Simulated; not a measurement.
DFT, PBE, plane waves, the program's default PAW files, spin-polarised: Cs2MnF5, atoms displaced (from the phase in space group 123, mp-555223) (F5MnCs2), 8 atoms, spin-polarised from a ferromagnetic start (5 μB on Mn). Basis and mesh were picked for this test and aren't claimed converged.

```
Quantity                                                          Result
---------------------------------------  -------------------------------
cell                                     6.34, 6.34, 4.27 Å; 90, 90, 90°
distance to the nearest atom                              1.84 to 3.06 Å
task                                                                  md
k mesh                                                             2×2×4
hamiltonian.xc                                                       pbe
kind of files                                                        paw
scf.occupations.method                                       fermi_dirac
scf.occupations.width                                            0.05 eV
output.forces                                                       true
magnetization.spin_polarized                                        true
md.timestep                                                         1 fs
md.n_steps                                                            12
md.ensemble                                                          nve
md.temperature                                                    1000 K
md.initial_velocities                                  maxwell_boltzmann
md.seed                                                                7
binding of workers (--pin)                                           off
k-point pools (--kpoint-pools)                                         1
memory maximum (--max-ram)                                          8GiB
accuracy                                                medium (default)
basis.precision                                           auto (default)
basis.xc_grid                                                2 (default)
scf.mixing.preconditioner                                 auto (default)
scf.convergence.dr2_threshold                            8e-09 (default)
scf.lower_state_search                                   light (default)
k-points after symmetry (for each spin)                               12
bands at the start                                                    45
electrons                                                             68
plane waves at Γ                                                    3347
cutoff (eV)                                                          420
FFT grid                                                        45×45×30
symmetry operations                                                    1
```

One run each.

All on 4 threads. Base settings, kept where nothing else is said: scf.eigensolver.kind = auto (default), scf.mixing.algorithm = auto (default) (md.density_extrapolation not set). The settings tried:
- the base settings
- md.density_extrapolation = second_order
- scf.mixing.algorithm = broyden
- scf.mixing.algorithm = anderson
- md.density_extrapolation = transplant
- md.density_extrapolation = none
- scf.eigensolver.kind = davidson

**Question.** Which settings need the fewest SCF iterations (all cycles of the run, searches included), which the most, and do any fail to converge?

**Answer.** Fewest SCF iterations (all cycles of the run, searches included): md.density_extrapolation = second_order (74). Most among those that reach the base run's result: md.density_extrapolation = none (138); scf.mixing.algorithm = broyden (129). All converged.

| setting | SCF iterations (all cycles of the run, searches included) | applications of H to a band | end |
|---|---|---|---|
| md.density_extrapolation = second_order | 74 | 198436 | converged |
| the base settings | 97 | 225641 | converged |
| scf.eigensolver.kind = davidson | 97 | 324803 | converged |
| scf.mixing.algorithm = anderson | 114 | 245658 | converged |
| md.density_extrapolation = transplant | 120 | 276276 | converged |
| scf.mixing.algorithm = broyden | 129 | 264319 | converged |
| md.density_extrapolation = none | 138 | 300722 | converged |

An iteration's cost differs between solvers, so these counts don't give the time.

Keys are those of the program.
